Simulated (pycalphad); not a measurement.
# Phase fractions of Cu-55.9Cr (at.%)

CALPHAD calculation (pycalphad, COST 507 light-alloy database (1999)), 1 atm. The data set is of 1999 and partly superseded. Amounts are mole fractions of atoms. Diffusion is slow at the low end, where real alloys seldom reach equilibrium.

```json
[
 {"T (°C)": "1602", "liquid": "1.000", "bcc": "-", "fcc": "-"},
 {"T (°C)": "1527", "liquid": "0.678", "bcc": "0.322", "fcc": "-"},
 {"T (°C)": "1452", "liquid": "0.517", "bcc": "0.483", "fcc": "-"},
 {"T (°C)": "1377", "liquid": "0.483", "bcc": "0.517", "fcc": "-"},
 {"T (°C)": "1302", "liquid": "___", "bcc": "___", "fcc": "-"},
 {"T (°C)": "1227", "liquid": "0.459", "bcc": "0.541", "fcc": "-"},
 {"T (°C)": "1152", "liquid": "0.453", "bcc": "0.547", "fcc": "-"},
 {"T (°C)": "1077", "liquid": "0.449", "bcc": "0.551", "fcc": "-"},
 {"T (°C)": "1002", "liquid": "-", "bcc": "0.557", "fcc": "0.443"},
 {"T (°C)": "927", "liquid": "-", "bcc": "0.558", "fcc": "0.442"},
 {"T (°C)": "852", "liquid": "-", "bcc": "0.558", "fcc": "0.442"},
 {"T (°C)": "777", "liquid": "-", "bcc": "0.559", "fcc": "0.441"},
 {"T (°C)": "702", "liquid": "-", "bcc": "0.559", "fcc": "0.441"},
 {"T (°C)": "627", "liquid": "-", "bcc": "0.559", "fcc": "0.441"},
 {"T (°C)": "552", "liquid": "-", "bcc": "0.559", "fcc": "0.441"},
 {"T (°C)": "477", "liquid": "-", "bcc": "0.559", "fcc": "0.441"},
 {"T (°C)": "402", "liquid": "-", "bcc": "0.559", "fcc": "0.441"},
 {"T (°C)": "327", "liquid": "-", "bcc": "0.559", "fcc": "0.441"},
 {"T (°C)": "252", "liquid": "-", "bcc": "0.559", "fcc": "0.441"}
]
```

Q: Fill in the missing entries.

A: 
- 1302, liquid: 0.468
- 1302, bcc: 0.532
